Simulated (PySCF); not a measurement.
Gas-phase reaction: 3 GaH(CH₃)₂ + C₃H₈ ⇌ 3 Ga(CH₃)₃ + 2 H

Method: PySCF energies plus ideal-gas RRHO corrections (1 bar). † marks an energy on the PBE0/def2-TZVP geometry and frequencies; other levels use their own. 6-31G* has spherical d functions here. Open shells (unrestricted): H (multiplicity 2); the rest are closed-shell singlets. B3LYP is the form with VWN-RPA correlation. Ga: all electrons, no relativistic terms. GaH(CH₃)₂: computed as isolated molecules; such fragments, hydroxides, amides, oligomers or adducts are transient or little studied in the gas.

| level | ΔH°(298 K), kJ |
|---|---|
| B3LYP/6-31G* | 416 |
| B3LYP/def2-TZVP† | [?] |
| HF/6-31G* | [?] |
| M06-2X/def2-TZVP† | [?] |
| PBE0/def2-QZVP† | 376 |
| PBE0/def2-TZVP | 376 |
| LDA/def2-TZVP† | 410 |

### Question
What belongs in the gaps?

### Answer

- B3LYP/def2-TZVP†, ΔH°(298 K), kJ: 403
- HF/6-31G*, ΔH°(298 K), kJ: 330
- M06-2X/def2-TZVP†, ΔH°(298 K), kJ: 365
